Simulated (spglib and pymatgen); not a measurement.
Space group R-3c, hexagonal axes (No. 167); a = b = 13.989 Å, c = 21.253 Å, α = β = 90.00°, γ = 120.00°

```csv
atom,site,symmetry,x,y,z
Cs,18e,.2,0.3392,0.3392,0.7500
Cr,12c,3.,0.0000,0.0000,0.1655
I,18e,.2,0.1545,0.1545,0.2500
I,36f,1,0.1643,0.0023,0.0973
```

List the spots of the zero-order Laue zone for the beam along [010].

one of each Friedel pair, out to 0.39 1/Å (kinematic intensities, thin crystal, no double diffraction; above 0.5 % of the strongest):

```
hkl     g (1/Å)  d (Å)  I (%)
------  -------  -----  -----
1 0 -2    0.125  7.989    2.4
202       0.190  5.262    0.9
104       0.206  4.866    3.4
300       0.248  4.038    2.1
006       0.282  3.542    100
404       0.380  2.631    0.6
1 0 -8    0.385  2.595    3.4
```

Coordinates from mp-541738 of the Materials Project (computed, not measured). By spglib and pymatgen, symprec 0.01 Å.
